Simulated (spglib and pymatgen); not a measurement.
```cif
data_Ag12K12Se32Ta8
_chemical_formula_sum 'K12 Ta8 Ag12 Se32'
_space_group_name_H-M_alt 'C2/c'
_space_group_IT_number 15
_space_group_name_Hall '-C 2yc'
_cell_length_a 25.74168
_cell_length_b 6.17409
_cell_length_c 14.76470
_cell_angle_alpha 90.000
_cell_angle_beta 119.369
_cell_angle_gamma 90.000
loop_
_space_group_symop_operation_xyz
  'x, y, z'
  '-x, -y, -z'
  '-x, y, -z+1/2'
  'x, -y, z+1/2'
  'x+1/2, y+1/2, z'
  '-x+1/2, -y+1/2, -z'
  '-x+1/2, y+1/2, -z+1/2'
  'x+1/2, -y+1/2, z+1/2'
loop_
_atom_site_label
_atom_site_type_symbol
_atom_site_symmetry_multiplicity
_atom_site_Wyckoff_symbol
_atom_site_fract_x
_atom_site_fract_y
_atom_site_fract_z
_atom_site_occupancy
K1 K 8 f 0.19590 0.42260 0.10750 1
K2 K 4 a 0.00000 0.00000 0.00000 1
Ta1 Ta 8 f 0.37200 0.19450 0.21860 1
Ag1 Ag 4 e 0.00000 0.69220 0.25000 1
Ag2 Ag 8 f 0.12900 0.19420 0.29100 1
Se1 Se 8 f 0.28600 0.01820 0.60290 1
Se2 Se 8 f 0.04660 0.47090 0.15130 1
Se3 Se 8 f 0.40220 0.40410 0.10990 1
Se4 Se 8 f 0.15900 0.07660 0.68210 1
```

**Question.** Compute the powder pattern for Cu Kα radiation (λ = 1.54184 Å).

**Answer.** Simulated powder pattern, Cu Kα, λ = 1.54184 Å (kinematic, ideal powder, no thermal factors, no anomalous dispersion; the 30 strongest lines at most, above 1 %, up to 2θ = 90°):

| 2θ (°) | d (Å) | I/Imax (%) | hkl |
|---|---|---|---|
| 12.04 | 7.349 | 29 | (-2 0 2) |
| 13.76 | 6.434 | 100 | (002) |
| 15.03 | 5.896 | 51 | (-4 0 2) |
| 15.57 | 5.692 | 28 | (-1 1 1) |
| 15.80 | 5.608 | 38 | (400) |
| 17.21 | 5.153 | 11 | (111) |
| 22.86 | 3.890 | 8.4 | (-5 1 2) |
| 24.53 | 3.630 | 11 | (510) |
| 25.69 | 3.468 | 13 | (402) |
| 26.54 | 3.358 | 26 | (312) |
| 28.87 | 3.092 | 32 | (-5 1 4) |
| 30.32 | 2.948 | 15 | (-8 0 4) |
| 31.91 | 2.804 | 8.3 | (800) |
| 32.16 | 2.783 | 15 | (022)+(313) |
| 33.09 | 2.707 | 11 | (602) |
| 33.12 | 2.704 | 12 | (420) |
| 35.84 | 2.506 | 15 | (023) |
| 38.44 | 2.342 | 9.8 | (-2 2 4) |
| 40.50 | 2.227 | 15 | (024) |
| 40.53 | 2.226 | 28 | (-8 2 2) |
| 40.85 | 2.209 | 11 | (-8 2 3) |
| 40.93 | 2.205 | 16 | (802) |
| 41.48 | 2.177 | 16 | (-8 2 1) |
| 41.61 | 2.171 | 16 | (-10 0 6) |
| 43.39 | 2.086 | 11 | (-2 2 5) |
| 43.61 | 2.076 | 12 | (820) |
| 45.32 | 2.001 | 8.3 | (604) |
| 49.02 | 1.858 | 12 | (-2 2 6) |
| 51.14 | 1.786 | 11 | (-10 0 8) |
| 60.40 | 1.533 | 11 | (041) |

Structure: Materials Project mp-582161, relaxed with DFT. (spglib and pymatgen; tolerance 0.01 Å.)
